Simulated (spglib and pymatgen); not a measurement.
Here is the system:

```yaml
crystal:
  lattice:
    - [5.91874, 0.00000, 0.00000]
    - [0.00000, 11.44698, 0.00000]
    - [0.00000, 0.00000, 3.54019]
  atoms:
    - { symbol: Tm, position: [0.12877, 0.65004, 0.50000] }
    - { symbol: Tm, position: [0.87123, 0.34996, 0.50000] }
    - { symbol: Tm, position: [0.62877, 0.84996, 0.50000] }
    - { symbol: Tm, position: [0.37123, 0.15004, 0.50000] }
    - { symbol: B, position: [0.47568, 0.69203, 0.00000] }
    - { symbol: B, position: [0.52432, 0.30797, 0.00000] }
    - { symbol: B, position: [0.97568, 0.80797, 0.00000] }
    - { symbol: B, position: [0.02432, 0.19203, 0.00000] }
    - { symbol: B, position: [0.29095, 0.81397, 0.00000] }
    - { symbol: B, position: [0.70905, 0.18603, 0.00000] }
    - { symbol: B, position: [0.79095, 0.68603, 0.00000] }
    - { symbol: B, position: [0.20905, 0.31397, 0.00000] }
    - { symbol: B, position: [0.36441, 0.97025, 0.00000] }
    - { symbol: B, position: [0.63559, 0.02975, 0.00000] }
    - { symbol: B, position: [0.86441, 0.52975, 0.00000] }
    - { symbol: B, position: [0.13559, 0.47025, 0.00000] }
    - { symbol: B, position: [0.38692, 0.54727, 0.00000] }
    - { symbol: B, position: [0.61308, 0.45273, 0.00000] }
    - { symbol: B, position: [0.88692, 0.95273, 0.00000] }
    - { symbol: B, position: [0.11308, 0.04727, 0.00000] }
    - { symbol: Os, position: [0.14216, 0.90591, 0.50000] }
    - { symbol: Os, position: [0.85784, 0.09409, 0.50000] }
    - { symbol: Os, position: [0.64216, 0.59409, 0.50000] }
    - { symbol: Os, position: [0.35784, 0.40591, 0.50000] }
```

Reduce this cell to its standard setting and name the space group.

Orthorhombic, point group mmm, Pearson symbol oP24; the primitive cell holds 24 atoms. Sites, in one of the equivalent choices of origin:

Space group Pbam (No. 55); a = 5.919 Å, b = 11.447 Å, c = 3.540 Å, α = β = γ = 90.00°

```csv
atom,site,symmetry,x,y,z
Tm,4h,..m,0.3712,0.1500,0.5000
B,4g,..m,0.0243,0.1920,0.0000
B,4g,..m,0.2091,0.3140,0.0000
B,4g,..m,0.1356,0.4703,0.0000
B,4g,..m,0.1131,0.0473,0.0000
Os,4h,..m,0.3578,0.4059,0.5000
```

Coordinates from mp-982777 of the Materials Project (computed, not measured). By spglib and pymatgen, symprec 0.01 Å.
